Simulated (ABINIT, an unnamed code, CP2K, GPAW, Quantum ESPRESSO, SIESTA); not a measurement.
Code comparison for YAl₂Ge₂ (P1, 5 atoms in the cell)

Self-consistent single point.

```xyz
5
Lattice="4.2909 0.0000 0.0000 -2.1454 3.7160 0.0000 0.0000 0.0000 6.6215" Properties=species:S:1:pos:R:3 pbc="T T T"
Y     -0.0034     0.0194     0.0274
Al     2.1395     1.2378     2.2976
Al    -0.0086     2.4765     4.2886
Ge     2.1441     1.2523     4.9157
Ge     0.0192     2.4459     1.7137
```

All programs got the same cell, k-point mesh and kind of occupations (in the unnamed code's words: kpoints.mp_grid.grid = 5 5 3; scf.occupations.method = fermi_dirac; scf.occupations.width = 0.1 eV); potentials, basis and cutoffs are each program's usual ones.

```json
[
 {"code": "unnamed code", "model": "PBEsol, PAW files made with PBE", "pressure (GPa)": "-2.56", "largest force (eV/Å)": "0.367", "cutoff": "default"},
 {"code": "CP2K", "model": "PBEsol, GPW, DZVP-MOLOPT-SR-GTH basis, GTH-PBE potentials (GTH_POTENTIALS)", "pressure (GPa)": "-0.57", "largest force (eV/Å)": "0.385", "cutoff": "grid 500 Ry"},
 {"code": "ABINIT", "model": "PBEsol, norm-conserving pseudopotentials (PseudoDojo nc-sr-04 PBEsol standard)", "pressure (GPa)": "-2.55", "largest force (eV/Å)": "0.368", "cutoff": "39 Ha"},
 {"code": "GPAW", "model": "PBEsol, GPAW PAW datasets PBEsol (made by gpaw-setup)", "pressure (GPa)": "-2.26", "largest force (eV/Å)": "0.371", "cutoff": "600 eV"},
 {"code": "Quantum ESPRESSO", "model": "PBEsol, PSlibrary ultrasoft (PBE) pseudopotentials", "pressure (GPa)": "-1.92", "largest force (eV/Å)": "0.375", "cutoff": "45 Ry"},
 {"code": "SIESTA", "model": "GGA PBEsol, numerical atomic orbitals TZP, PseudoDojo PBEsol standard norm-conserving potentials (rewritten from UPF to PSML)", "pressure (GPa)": "-2.15", "largest force (eV/Å)": "0.396", "cutoff": "grid 400 Ry"}
]
```

Size of the force on each atom (eV/Å): Sizes of forces hide their directions.

```tsv
code	Y1	Al2	Al3	Ge4	Ge5
unnamed code	0.253	0.367	0.098	0.134	0.365
CP2K	0.263	0.361	0.099	0.112	0.385
ABINIT	0.253	0.368	0.099	0.136	0.366
GPAW	0.252	0.364	0.098	0.115	0.371
Quantum ESPRESSO	0.257	0.374	0.101	0.116	0.375
SIESTA	0.281	0.365	0.100	0.119	0.396
```

The spread over the programs that give each value: pressure within 1.99 GPa; largest force within 0.029 eV/Å.

The starting cell comes from a database of computed structures (which also holds hypothetical and non-ambient phases and stackings), without a prior relaxation at this level. Its atoms were displaced at random from the sites of space group no. 164.

Q: Why do the programs differ, and what cannot be compared?

A: Differences of this kind can come from the potentials, where these differ, and from what each basis and cutoff leave unconverged. The valence holds different numbers of electrons (unnamed code 45, CP2K 25, ABINIT 45, GPAW 25, Quantum ESPRESSO 25, SIESTA 45). The zero of total energies and Fermi levels follows the potentials and each program's conventions, so they are not compared here. CP2K and SIESTA use small atom-centred bases, whose incompleteness enters pressures, forces and empty levels differently from a plane-wave cutoff. The unnamed code's pressure is given at a fixed set of plane waves, as the other plane-wave codes print theirs. In the pressure, CP2K (by 1.84) lies more than 1 GPa from the median of the plane-wave programs. In the force vectors, SIESTA (by 0.097) lies more than 0.08 eV/Å from the median of the plane-wave programs.

Left out of this page: Elk (not drawn, or without a comparable value); FLEUR (stopped by limits of time or memory).

Keys are those of the unnamed code.
